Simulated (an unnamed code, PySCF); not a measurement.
The pair A = AsH3 (SMILES [AsH3]) (first 4 atoms), B = C3H6 (SMILES C=CC); geometry from B3LYP-D3(BJ)/def2-TZVP.
(charge 0, multiplicity 1):
```
atom    x (Å)    y (Å)    z (Å)
----  -------  -------  -------
As    -0.1361  -0.1063   0.2301
H     -1.4971   0.5704   0.3201
H      0.0411   0.3069  -1.2312
H      0.5869   1.1362   0.7329
C     -1.0341   0.7491   3.6874
C     -0.2464  -0.3154   3.7763
C      1.2473  -0.2795   3.8271
H     -0.6270   1.7534   3.6444
H     -2.1118   0.6565   3.6517
H     -0.7011  -1.3019   3.8110
H      1.6776  -0.8476   2.9975
H      1.6241   0.7428   3.7750
H      1.6188  -0.7368   4.7486
```

Frozen-core correlation. Filled d and f shells under p-block atoms count as core. MP2 and its Hartree–Fock in aug-cc-pVTZ are density fitted. Rows in 6-31G* carry no dispersion term and start afresh at each structure (6-31G* with six Cartesian d functions); the Pople sets are all-electron and without relativity.

Codes used: unnamed code; PySCF for 6-31G* rows. Each number belongs to the level named beside it.

Total energies (hartree), monomers frozen at their geometry in the pair:

```tsv
structure	HF/aug-cc-pVTZ	B3LYP/6-31G*	MP2/aug-cc-pVDZ
AB	-2353.0891823	-2355.3266953	-2353.5555205
A in the pair's basis	-2235.9736091	-2237.4191500	-2236.0324739
B in the pair's basis	-117.1175392	-117.9087934	-117.5200686
A	-2235.9735661	-2237.4189985	-2236.0313808
B	-117.1174820	-117.9073852	-117.5191556
```

Work out the interaction energy without and with the counterpoise correction, and the superposition error, for each level.


E(AB) − E(A) − E(B), times 627.509 kcal/mol, with the monomers in their own basis and then in the pair's basis:
- HF/aug-cc-pVTZ: 1.17 uncorrected, 1.23 corrected; the monomers gain 0.06 kcal/mol from borrowed functions
- B3LYP/6-31G*: -0.20 uncorrected, 0.78 corrected; the monomers gain 0.98 kcal/mol from borrowed functions
- MP2/aug-cc-pVDZ: -3.13 uncorrected, -1.87 corrected; the monomers gain 1.26 kcal/mol from borrowed functions
